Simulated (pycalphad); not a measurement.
All values are pycalphad results on the COST 507 light-alloy database (1999) (1 atm), not direct measurements. The database dates from 1999; later assessments differ in places, in temperatures and in the compounds included. Kinetics are ignored, which matters at the lower temperatures.

Molar enthalpy of Al-23.83Zr (wt.%) in equilibrium (SER reference):

```tsv
T (K)	H (kJ/mol)	phases
1850	49.46	liquid
1800	47.84	liquid
1750	46.22	liquid
1650	39.42	liquid + AL3ZR
1550	33.85	liquid + AL3ZR
1450	29.44	liquid + AL3ZR
1350	25.57	liquid + AL3ZR
1250	22.00	liquid + AL3ZR
1150	18.60	liquid + AL3ZR
1050	15.30	liquid + AL3ZR
950	12.04	liquid + AL3ZR
900	3.31	fcc + AL3ZR
850	1.68	fcc + AL3ZR
750	-1.41	fcc + AL3ZR
650	-4.35	fcc + AL3ZR
550	-7.18	fcc + AL3ZR
```

Cooling from 1750 K to 900 K, across the freezing range, releases 42.9 kJ/mol, or 1320 J/g. The slope is 32 J/(mol K) in the liquid and 33 J/(mol K) just below the solidus, where it includes any heat of precipitation. Liquidus 1725 K, solidus 934 K. Changes were sought between steps of 50 K, so a narrower field can be missed.

Database names, with the compositions (at.%) that they take in these runs: AL3ZR: Al 75 Zr 25.
